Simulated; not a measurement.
# A hypothetical structure for Zn5Co

Starting from a made-up structure for Zn5Co, the aim is the relaxed cell, its shortest contacts and, where a second run follows, its electronic structure.

Main program and level: unnamed code; DFT, PBEsol, plane-wave PAW, files of the set soft_1, scalar-relativistic, ferromagnetic start, cell and ions relaxed at zero pressure; PAW set soft_1, in the first sound run; inputs show where later runs differ.

### 1. Set-up

It takes space group R32 (No. 155, trigonal). The conventional cell has a = 4.766 Å, b = 4.766 Å, c = 14.151 Å, α = 90.00°, β = 90.00°, γ = 120.00°. Nearest to Zn lie 3 Co at 2.75 Å and 9 Zn at 2.75 to 2.90 Å. Nearest to Zn lie 10 Zn at 2.71 to 2.90 Å and 2 Co at 2.85 Å. Nearest to Co lie 12 Zn at 2.75 to 2.85 Å. Farther neighbours are not listed.

Coordinates:

```cif
data_structure
_symmetry_space_group_name_H-M 'R32:H'
_symmetry_Int_Tables_number 155
_cell_length_a 4.7660
_cell_length_b 4.7660
_cell_length_c 14.1510
_cell_angle_alpha 90.000
_cell_angle_beta 90.000
_cell_angle_gamma 120.000
_cell_volume 278.37
loop_
_atom_site_label
_atom_site_type_symbol
_atom_site_symmetry_multiplicity
_atom_site_Wyckoff_symbol
_atom_site_fract_x
_atom_site_fract_y
_atom_site_fract_z
_atom_site_occupancy
Zn1 Zn 6 c 0.66667 0.33333 0.17093 1
Zn2 Zn 9 d 0.00000 0.67160 0.00000 1
Co1 Co 3 b 0.33333 0.66667 0.16667 1
```

### 2. Relaxing cell and atoms

The guess takes its coordinates from another compound and its volume from a rule, so the cell and any free coordinates are relaxed together.

input.yaml

```yaml
crystal:
  lattice:
    - [2.383, 1.375825691, 4.717]
    - [-2.383, 1.375825691, 4.717]
    - [0.0, -2.751651383, 4.717]
  atoms:
    - { symbol: Zn, position: [0.837600006, 0.837600006, 0.837600006] }
    - { symbol: Zn, position: [0.0, 0.671600003, 0.328399997] }
    - { symbol: Zn, position: [0.671600003, 0.328399997, 0.0] }
    - { symbol: Zn, position: [0.162399994, 0.162399994, 0.162399994] }
    - { symbol: Zn, position: [0.328399997, 0.0, 0.671600003] }
    - { symbol: Co, position: [0.5, 0.5, 0.5], spin: 2.0 }
magnetization:
  spin_polarized: true
kpoints:
  mp_grid: { grid: [7, 7, 7] }
scf:
  occupations: { method: fermi_dirac, width: 0.05 }
hamiltonian:
  xc: pbesol
  pseudopotentials: { kind: paw, paw: { folder: soft_1 }, xc_functional: pbe }
relax:
  f_tol: 0.015
  max_steps: 70
  cell: {}
output:
  forces: true
  stress: true
```

The run is started by

```console
dft run input.yaml --threads 4 --pin off --max-ram 10240MiB --backend cpu --events-out ev --progress --plain --runs-dir out
```

Numbers of over 12 decimals in the logs are rounded to 6 here.

Output:

```text
Engine: dft, aarch64-unknown-linux-gnu
Pseudopotentials: kind: paw
Pseudopotential: Zn, paw, valence charge 12, recommended cutoff 420 eV (normal), soft_1/Zn.paw
Pseudopotential: Co, paw, valence charge 17, recommended cutoff 420 eV (normal), soft_1/Co.paw
Functional definition: PBEsol
  exchange = pbesol_x
  correlation = pbesol_c
Crystal: 6 atoms, lattice volume = 92.791 Å³
Basis set: ecut = 420 eV, 1791 PW (Γ), exchange–correlation on 80×80×80 points (8 copies of the dense FFT grid, shifted against one another)
Bands: 48, of which v1, the nominal top of the filled ones, is band 39 counted from 1 (38 counted from 0)
Symmetry: 6 space group operations
Space group: R32 (ITA 155), of the structure as read, at distance tolerance 4.5e-5 Å
Magnetic group: BNS 155.45 (UNI 1275), of the structure as read, at distance tolerance 4.5e-5 Å
k-points: 44 of 343 (time reversal used)
Non-local potential: Zn, projectors of the file, l = 0: 2, l = 1: 2, l = 2: 3, l = 3: 1
Non-local potential: Co, projectors of the file, l = 0: 3, l = 1: 2, l = 2: 3, l = 3: 1
PAW form: soft (Blöchl's): semilocal exchange-correlation on the pseudo side does not see the compensation charge
PAW frozen core: Zn, regenerated for the run's functional, and the local potential with it (the file was generated under x = pbe(κ = 0.804, μ = 0.219515), c = pbe(β = 0.066725))
PAW frozen core: Co, regenerated for the run's functional, and the local potential with it (the file was generated under x = pbe(κ = 0.804, μ = 0.219515), c = pbe(β = 0.066725))
PAW one-centre angular grid: Zn, 590 points (default); XC on 64 Gauss nodes
PAW one-centre angular grid: Co, 590 points (default); XC on 64 Gauss nodes
Initial density: superposition of atomic densities (chi_scale 0.1, normalization cell)
Starting moments: Σ|m| = 2 μB on 1 of 6 sites
Initial wavefunctions: pseudopotential atomic-orbital guess
Functional: x = pbesol(κ = 0.804, μ = 0.123457), c = pbesol(β = 0.046)
SCF iter   1: F=—  HF=-21496.249154 eV  |F-HF|=—  |Δ(HF+E_count)|=         —  Δρ=4.37e-2 (↑3.34e-2 ↓4.37e-2)  dr2=5.90e0  dr2_m=1.05e-1  M=1.380 μB ∫|m|=1.872 μB  β_m=0.30  ethr=3.10e-3  ⟨swp⟩=8.1  Hψ=19369  notcnv=0  defer=14
Mixer restart at iter 1: flushing history
preconditioner: auto → Kerker (q_TF=auto, 2.645 Å⁻¹)  [metal: Δε(μ)=0.003 eV  Ē_g=9.302 eV  σ=0.050 eV  W_gap=0.01  n_scr=26 (ndim 8)  ℏωp=32.0 eV  f_vac=0.000  D(μ)=4.31/eV (n_scr^D=34)]
spin=Collinear: Kerker preconditioning applied to the charge; magnetization (m = ρ↑ − ρ↓) channel mixes plain (no charge-response kernel on spin).
SCF iter   2: F=—  HF=-21496.519587 eV  |F-HF|=—  |Δ(HF+E_count)|=   2.70e-1  Δρ=2.73e-2 (↑1.45e-2 ↓2.73e-2)  dr2=2.34e0  dr2_m=1.26e-1  M=1.268 μB ∫|m|=1.808 μB  β_m=0.44  ethr=3.10e-3  ⟨swp⟩=2.0  Hψ=8245  notcnv=0  defer=215
SCF iter   3: F=—  HF=-21496.834663 eV  |F-HF|=—  |Δ(HF+E_count)|=   3.15e-1  Δρ=2.42e-2 (↑8.90e-3 ↓2.42e-2)  dr2=1.43e0  dr2_m=1.32e-1  M=1.092 μB ∫|m|=1.632 μB  β_m=0.22  ethr=3.04e-3  ⟨swp⟩=2.0  Hψ=5501  notcnv=0  defer=208
SCF iter   4: F=—  HF=-21496.883597 eV  |F-HF|=—  |Δ(HF+E_count)|=   4.89e-2  Δρ=1.56e-2 (↑1.56e-2 ↓9.69e-3)  dr2=2.91e-1  dr2_m=7.78e-2  M=1.023 μB ∫|m|=1.497 μB  β_m=0.50  ethr=1.86e-3  ⟨swp⟩=2.1  Hψ=5887  notcnv=0  defer=204
SCF iter   5: F=—  HF=-21496.799181 eV  |F-HF|=—  |Δ(HF+E_count)|=         —  Δρ=2.38e-2 (↑2.38e-2 ↓2.29e-2)  dr2=6.75e-2  dr2_m=4.44e-1  M=0.527 μB ∫|m|=0.913 μB  β_m=0.50  ethr=3.78e-4  ⟨swp⟩=3.5  Hψ=9408  notcnv=0  defer=204
Mixer restart at iter 5: flushing history
SCF iter   6: F=—  HF=-21496.795845 eV  |F-HF|=—  |Δ(HF+E_count)|=   3.34e-3  Δρ=2.16e-2 (↑2.16e-2 ↓1.22e-2)  dr2=5.55e-2  dr2_m=2.37e-1  M=0.449 μB ∫|m|=0.788 μB  β_m=0.75  ethr=8.77e-5  ⟨swp⟩=2.9  Hψ=8083  notcnv=0  defer=209
SCF iter   7: F=—  HF=-21496.892050 eV  |F-HF|=—  |Δ(HF+E_count)|=   9.62e-2  Δρ=1.89e-2 (↑3.97e-3 ↓1.89e-2)  dr2=2.57e-1  dr2_m=5.79e-2  M=0.288 μB ∫|m|=0.525 μB  β_m=0.68  ethr=7.21e-5  ⟨swp⟩=3.0  Hψ=8877  notcnv=0  defer=209
SCF iter   8: F=—  HF=-21496.823790 eV  |F-HF|=—  |Δ(HF+E_count)|=   6.83e-2  Δρ=6.17e-3 (↑6.17e-3 ↓3.85e-3)  dr2=1.30e-2  dr2_m=2.09e-2  M=0.150 μB ∫|m|=0.289 μB  β_m=0.75  ethr=7.21e-5  ⟨swp⟩=2.8  Hψ=9104  notcnv=0  defer=209
SCF iter   9: F=—  HF=-21496.816253 eV  |F-HF|=—  |Δ(HF+E_count)|=   7.54e-3  Δρ=5.02e-3 (↑2.67e-3 ↓5.02e-3)  dr2=2.87e-2  dr2_m=1.79e-3  M=0.074 μB ∫|m|=0.146 μB  β_m=0.87  ethr=1.69e-5  ⟨swp⟩=2.0  Hψ=8045  notcnv=0  defer=209
SCF iter  10: F=—  HF=-21496.826725 eV  |F-HF|=—  |Δ(HF+E_count)|=   1.05e-2  Δρ=5.13e-3 (↑4.57e-3 ↓5.13e-3)  dr2=6.71e-2  dr2_m=8.88e-5  M=0.016 μB ∫|m|=0.035 μB  β_m=0.94  ethr=1.69e-5  ⟨swp⟩=2.0  Hψ=8434  notcnv=0  defer=208
SCF iter  11: F=—  HF=-21496.824796 eV  |F-HF|=—  |Δ(HF+E_count)|=   1.93e-3  Δρ=1.44e-3 (↑4.61e-4 ↓1.44e-3)  dr2=8.90e-4  dr2_m=7.42e-4  M=0.028 μB ∫|m|=0.055 μB  β_m=0.92  ethr=1.69e-5  ⟨swp⟩=2.0  Hψ=8239  notcnv=0  defer=209
SCF iter  12: F=—  HF=-21496.824729 eV  |F-HF|=—  |Δ(HF+E_count)|=   6.69e-5  Δρ=2.13e-4 (↑2.13e-4 ↓1.35e-4)  dr2=9.03e-5  dr2_m=2.47e-6  M=0.003 μB ∫|m|=0.006 μB  β_m=0.96  ethr=1.16e-6  ⟨swp⟩=1.5  Hψ=6573  notcnv=0  defer=209
SCF iter  13: F=—  HF=-21496.824744 eV  |F-HF|=—  |Δ(HF+E_count)|=   1.49e-5  Δρ=1.35e-4 (↑1.35e-4 ↓9.48e-5)  dr2=3.52e-5  dr2_m=7.01e-7  M=0.001 μB ∫|m|=0.003 μB  β_m=0.89  ethr=1.17e-7  ⟨swp⟩=2.1  Hψ=6482  notcnv=0  defer=209
SCF iter  14: F=—  HF=-21496.824741 eV  |F-HF|=—  |Δ(HF+E_count)|=   3.16e-6  Δρ=7.18e-5 (↑7.18e-5 ↓4.03e-5)  dr2=7.19e-6  dr2_m=6.88e-7  M=0.001 μB ∫|m|=0.002 μB  β_m=0.82  ethr=4.58e-8  ⟨swp⟩=2.0  Hψ=7163  notcnv=0  defer=209
SCF iter  15: F=—  HF=-21496.824740 eV  |F-HF|=—  |Δ(HF+E_count)|=   1.69e-6  Δρ=2.21e-5 (↑1.31e-5 ↓2.21e-5)  dr2=8.42e-7  dr2_m=2.45e-8  M=0.000 μB ∫|m|=0.001 μB  β_m=0.91  ethr=9.33e-9  ⟨swp⟩=2.0  Hψ=6884  notcnv=0  defer=209
SCF iter  16: F=—  HF=-21496.824740 eV  |F-HF|=—  |Δ(HF+E_count)|=   3.18e-8  Δρ=3.21e-6 (↑3.21e-6 ↓2.40e-6)  dr2=1.25e-8  dr2_m=3.16e-9  M=0.000 μB ∫|m|=0.000 μB  β_m=0.95  ethr=1.09e-9  ⟨swp⟩=3.0  Hψ=7579  notcnv=0  defer=209
SCF iter  17: F=—  HF=-21496.824740 eV  |F-HF|=—  |Δ(HF+E_count)|=   6.66e-9  Δρ=2.50e-6 (↑2.45e-6 ↓2.50e-6)  dr2=1.23e-8  dr2_m=3.57e-12  M=-0.000 μB ∫|m|=0.000 μB  β_m=0.85  ethr=1.62e-11  ⟨swp⟩=2.0  Hψ=7249  notcnv=0  defer=209
SCF iter  18: F=-21496.824739 eV  HF=-21496.824740 eV  |F-HF|=8.40e-8  |Δ(HF+E_count)|=  2.55e-10  Δρ=5.25e-6 (↑5.25e-6 ↓5.16e-6)  dr2=9.14e-8  dr2_m=4.07e-12  M=-0.000 μB ∫|m|=0.000 μB  ethr=1.60e-11  ⟨swp⟩=1.5  Hψ=11931  notcnv=0
[...]
eigensolver tolerance schedule calibrated: the retry pair's looser diagonalisation under-reported the residual by θ = 0.48 (0.11/decade); ethr = c·dr2/N_el runs at the constant in force after the calibration composes with the one it found (an armed cap, an earlier calibration), c = 8.6e-2
preconditioner: auto → Kerker (q_TF=auto, 2.629 Å⁻¹)  [metal: Δε(μ)=0.030 eV  Ē_g=11.295 eV  σ=0.050 eV  W_gap=0.15  n_scr=20 (ndim 8)  ℏωp=35.3 eV  f_vac=0.000  D(μ)=3.22/eV (n_scr^D=26)]
spin=Collinear: Kerker preconditioning applied to the charge; magnetization (m = ρ↑ − ρ↓) channel mixes plain (no charge-response kernel on spin).
SCF iter   2: F=—  HF=-21497.841683 eV  |F-HF|=—  |Δ(HF+E_count)|=   1.59e-5  Δρ=4.90e-4 (↑4.90e-4 ↓4.90e-4)  dr2=3.42e-4  dr2_m=2.50e-11  M=0.000 μB ∫|m|=0.000 μB  β_m=0.58  ethr=1.15e-7  ⟨swp⟩=2.0  Hψ=7260  notcnv=0
SCF iter   3: F=—  HF=-21497.841631 eV  |F-HF|=—  |Δ(HF+E_count)|=   5.23e-5  Δρ=4.62e-5 (↑4.62e-5 ↓4.61e-5)  dr2=3.69e-6  dr2_m=3.00e-11  M=0.000 μB ∫|m|=0.000 μB  β_m=0.59  ethr=1.15e-7  ⟨swp⟩=2.0  Hψ=7252  notcnv=0
SCF iter   4: F=—  HF=-21497.841608 eV  |F-HF|=—  |Δ(HF+E_count)|=   2.34e-5  Δρ=4.42e-5 (↑4.39e-5 ↓4.42e-5)  dr2=4.81e-6  dr2_m=2.23e-11  M=0.000 μB ∫|m|=0.000 μB  β_m=0.80  ethr=4.13e-9  ⟨swp⟩=2.0  Hψ=7284  notcnv=0
SCF iter   5: F=—  HF=-21497.841621 eV  |F-HF|=—  |Δ(HF+E_count)|=   1.33e-5  Δρ=1.94e-5 (↑1.93e-5 ↓1.94e-5)  dr2=1.99e-6  dr2_m=8.27e-12  M=0.000 μB ∫|m|=0.000 μB  β_m=0.90  ethr=4.13e-9  ⟨swp⟩=2.0  Hψ=7566  notcnv=0
SCF iter   6: F=—  HF=-21497.841623 eV  |F-HF|=—  |Δ(HF+E_count)|=   2.26e-6  Δρ=2.99e-5 (↑2.97e-5 ↓2.99e-5)  dr2=2.96e-6  dr2_m=5.94e-12  M=0.000 μB ∫|m|=0.000 μB  β_m=0.80  ethr=2.22e-9  ⟨swp⟩=2.6  Hψ=7518  notcnv=0
SCF iter   7: F=—  HF=-21497.841621 eV  |F-HF|=—  |Δ(HF+E_count)|=   2.41e-6  Δρ=2.23e-5 (↑2.23e-5 ↓2.22e-5)  dr2=7.94e-7  dr2_m=6.55e-14  M=0.000 μB ∫|m|=0.000 μB  β_m=0.88  ethr=2.22e-9  ⟨swp⟩=2.9  Hψ=7906  notcnv=0
SCF iter   8: F=—  HF=-21497.841622 eV  |F-HF|=—  |Δ(HF+E_count)|=   1.65e-6  Δρ=1.27e-5 (↑1.27e-5 ↓1.26e-5)  dr2=3.03e-7  dr2_m=1.68e-13  M=0.000 μB ∫|m|=0.000 μB  β_m=0.94  ethr=8.87e-10  ⟨swp⟩=2.0  Hψ=7626  notcnv=0
SCF iter   9: F=—  HF=-21497.841623 eV  |F-HF|=—  |Δ(HF+E_count)|=   4.68e-7  Δρ=1.16e-6 (↑1.16e-6 ↓1.14e-6)  dr2=2.11e-9  dr2_m=3.38e-13  M=0.000 μB ∫|m|=0.000 μB  β_m=0.75  ethr=3.39e-10  ⟨swp⟩=2.4  Hψ=7706  notcnv=0
SCF iter  10: F=—  HF=-21497.841623 eV  |F-HF|=—  |Δ(HF+E_count)|=   2.12e-9  Δρ=6.15e-7 (↑5.69e-7 ↓6.15e-7)  dr2=1.36e-9  dr2_m=4.07e-13  M=0.000 μB ∫|m|=0.000 μB  β_m=0.68  ethr=2.36e-12  ⟨swp⟩=3.0  Hψ=8083  notcnv=0
SCF iter  11: F=—  HF=-21497.841623 eV  |F-HF|=—  |Δ(HF+E_count)|=   2.56e-9  Δρ=2.65e-7 (↑2.34e-7 ↓2.65e-7)  dr2=1.82e-10  dr2_m=2.20e-13  M=0.000 μB ∫|m|=0.000 μB  β_m=0.70  ethr=1.52e-12  ⟨swp⟩=2.1  Hψ=7568  notcnv=0
SCF iter  12: F=—  HF=-21497.841623 eV  |F-HF|=—  |Δ(HF+E_count)|=  1.42e-10  Δρ=4.61e-8 (↑3.08e-8 ↓4.61e-8)  dr2=2.02e-12  dr2_m=2.67e-13  M=0.000 μB ∫|m|=0.000 μB  β_m=0.78  ethr=1.00e-12  ⟨swp⟩=2.0  Hψ=4911  notcnv=0
SCF iter  13: F=—  HF=-21497.841623 eV  |F-HF|=—  |Δ(HF+E_count)|=  1.46e-11  Δρ=4.49e-8 (↑4.49e-8 ↓2.31e-8)  dr2=3.67e-12  dr2_m=9.09e-14  M=0.000 μB ∫|m|=0.000 μB  β_m=0.89  ethr=1.00e-12  ⟨swp⟩=1.0  Hψ=4224  notcnv=0
SCF iter  14: F=-21497.841623 eV  HF=-21497.841623 eV  |F-HF|=3.64e-11  |Δ(HF+E_count)|=  1.82e-11  Δρ=1.12e-7 (↑1.12e-7 ↓1.07e-7)  dr2=3.55e-11  dr2_m=4.33e-15  M=0.000 μB ∫|m|=0.000 μB  ethr=1.00e-12  ⟨swp⟩=3.0  Hψ=12359  notcnv=0
the starting moments were not kept: the SCF closed with an absolute magnetisation of 3.6e-7 μB, where they sum to 2 μB in size (1 site). That is at most 0.1 of that sum. Measured as dr2_m measures the in/out step, that magnetisation stands 2.1e-13 eV from none, at or under the dr2_threshold of 6.0e-11 eV: it is no larger than a step whose dr2_m would equal this threshold.
SCF 8 converged in 14 iterations: F = -21497.841623 eV  dr2 = 3.55e-11
relax step   8: F+E_penalty+E_count = -21497.84162289 eV  Δ(F+E_penalty+E_count) = +1.023e-2 eV  max|allowed force component| = 1.125e-4 eV/Å  Δτ_max = 0.0000 Å  P = -0.034 GPa  Ω = 76.496 Å³  stress off target by 4.99e-2 GPa  SCF on the basis re-selected at this cell (its energy is not comparable with the rows above)  (14 SCF iters)
basis re-selected at this cell: Δ(F+E_penalty+E_count) = +1.023e-2 eV, ΔP = -0.035 GPa vs the last step (what re-selecting the basis moved, of the pressure what is left beyond the Pulay correction that the steps carried, after the strain that the cell walked since its last selection, with what the two solves' SCF thresholds leave and, on support functions, any second-order correction that the steps lacked; it is no measure of the basis error at this ecutwfc). The dense FFT grid was sized anew with the basis: this SCF ran on 36×36×36 points, the steps before it on 40×40×40, so part of this shift can come from that change (see relax.cell in the input reference). [rest of the remark cut]
SCF converged after 14 iterations
Magnetization: 0.0000 μB (38.5000 up, 38.5000 down)
Absolute magnetization: 0.0000 μB (∫|ρ↑−ρ↓|, with the PAW one-centre terms)
Spin contamination: 0.0000 ħ² per cell (⟨S²⟩ above its minimum at these occupations)
Per-site moments (μB) at R_I (Å): [(-1.7414934543984225e-9, 1.066975), (1.1007159708592044e-9, 1.065940), (1.1007157691341488e-9, 1.065940), (-1.741493413893627e-9, 1.066975), (1.1007157503156275e-9, 1.065940), (3.0183786677389625e-7, 1.071211)]
Free energy (F): -21497.841623 eV
Harris-Foulkes:  -21497.841623 eV  (|F-HF|=3.64e-11)
Internal energy: -21497.816209 eV  (E = F + TS)
E sigma→0 (E₀):  -21497.828916 eV
Entropy (-TS):   -0.025414 eV (-4.236 meV/atom)
Fermi energy:    13.518034 eV
--- Per-component energies (eV) ---
  E_band       = 77.085259
  E_kinetic    = 1041.831484
  E_local      = -11289.097677  (includes V_loc(G=0)·N_el)
  E_nonlocal   = 4526.883704
  E_hartree    = 4412.007422
  E_xc         = -486.435263
  E_vxc        = -383.060697  (∫ρ·V_xc dr)
  E_paw        = -10832.522316  (= ΣΔE_a)
  E_vpaw       = -2643.485466  (= ΣTr[D̂ρ^β])
  E_aug_tail   = -0.001284  (compensation charges beyond the density's cutoff)
  E_ewald      = -8874.657478
  E_core_change = 4.175199  (= ΣΔE_core)
  E_smearing   = -0.025414  (= −TS)
  E_closure    = 0.000000  (closes the sum)
  Σ components = -21497.841623   (vs F -21497.841623, Δ=0.00e0)
--- Forces (eV/Å), atoms counted from 1 ---
  atom   1  Zn     0.00000000     0.00000000    -0.00001778
  atom   2  Zn    -0.00005624     0.00009741     0.00000000
  atom   3  Zn     0.00011248     0.00000000    -0.00000000
  atom   4  Zn     0.00000000    -0.00000000     0.00001778
  atom   5  Zn    -0.00005624    -0.00009741    -0.00000000
  atom   6  Co     0.00000000    -0.00000000     0.00000000
  max |Σ_I F_I| component: 1.05e-16 eV/Å
--- Stress (GPa, compression-positive) ---
       -0.026696      -0.000000      -0.000000
       -0.000000      -0.026696       0.000000
       -0.000000       0.000000      -0.049936
  P = ⅓ Tr σ = -0.0344 GPa (-0.344 kbar)
--- Relaxed structure (7 steps of the walk, 7 accepted, 1 SCFs on fresh bases) ---
  F+E_penalty+E_count = -21497.84162289 eV   max|allowed force component| = 1.125e-4 eV/Å   (the final SCF, on the basis selected at the relaxed cell)
  cell:  # Å, volume = 76.4957 Å³
    - [2.279155, 1.315871, 4.251073]
    - [-2.279155, 1.315871, 4.251073]
    - [0, -2.631742, 4.251073]
  atoms:
    - { symbol: Zn, position: [0.839179, 0.839179, 0.839179] }
    - { symbol: Zn, position: [5.551115123125783e-17, 0.654243, 0.345757] }
    - { symbol: Zn, position: [0.654243, 0.345757, 0.0] }
    - { symbol: Zn, position: [0.160821, 0.160821, 0.160821] }
    - { symbol: Zn, position: [0.345757, -1.1102230246251565e-16, 0.654243] }
    - { symbol: Co, position: [0.500000, 0.500000, 0.500000] }
```

Run time: 4 min. Hardware: 4 threads of Arm Neoverse N1, shared host; peak memory 0.62 GiB.

The steps of the relaxation:

```
step  energy less that of the first step (eV)  largest force component (eV/Å)  pressure (GPa)  volume (Å³)
   1                                   0.0000                          0.2439          -14.99        92.79
   2                                  -0.8097                          0.1949           -8.03        82.56
   3                                  -1.0140                          0.0785            2.23        75.16
   4                                  -1.0208                          0.1241            1.29        75.77
   5                                  -1.0268                          0.0070           -0.14        76.57
   6                                  -1.0271                          0.0033            0.00        76.50
   7                                  -1.0271                          0.0001            0.00        76.50
  8*                                  -1.0169                          0.0001           -0.03        76.50
```

Relaxation steps marked * repeat the geometry before them on a plane-wave basis chosen anew for their cell, so energy and pressure can jump there.

Forces are held to the 6 operations that the run works with; a distortion that breaks them can't arise in this run.

```
conventional cell, symmetrised  before   after   change
                         a (Å)   4.766   4.558   -4.4 %
                         b (Å)   4.766   4.558   -4.4 %
                         c (Å)  14.151  12.753   -9.9 %
              volume (Å³/atom)   15.47   12.75  -17.6 %
```

The atoms that moved most (Å, as changes of fractional coordinates times the final cell):

```
atom      dx      dy      dz  length
 Zn5   0.040   0.069   0.000   0.079
 Zn3  -0.079   0.000   0.000   0.079
 Zn2   0.040  -0.069   0.000   0.079
 Zn4   0.000   0.000  -0.020   0.020
 Zn1   0.000   0.000   0.020   0.020
```

Final coordinates:

```xyz
6
Lattice="2.2792 1.3159 4.2511 -2.2792 1.3159 4.2511 0.0000 -2.6317 4.2511" Properties=species:S:1:pos:R:3 pbc="T T T"
Zn    0.0000    0.0000   10.7022
Zn   -1.4911   -0.0490    4.2511
Zn    0.7031    1.3159    4.2511
Zn    0.0000    0.0000    2.0510
Zn    0.7880   -1.2668    4.2511
Co    0.0000    0.0000    6.3766
```

This step gave:

* free energy: -21497.8416 eV
* energy at zero smearing: -21497.8289 eV
* smearing term TS: 0.02541 eV
* Fermi energy: 13.52 eV
* electrons: 77
* symmetry operations: 6
* pressure: -0.03444 GPa

Shortest distances by pair of elements, guess and relaxed (not always the same contact):

```
 pair  guess (Å)  relaxed (Å)
Zn–Zn      2.711        2.584
Co–Zn      2.752        2.597
Co–Co      4.766        4.558
```

The relaxation ends with a largest force component of 1.1e-4 eV/Å and a pressure of -0.03 GPa. The starting moments have collapsed: the run ends non-magnetic.

(Part 1 of 2 ends here.)

[Logs are printed without paths, hosts, clocks, repeated set-up lines and the standing remarks that a program may print on its own settings, such as how far it seeks lower states.]

[Hosts, paths, dates, database ids (printed as entryN), source tags and the programs' standing remarks are cut or masked in the printed files.]
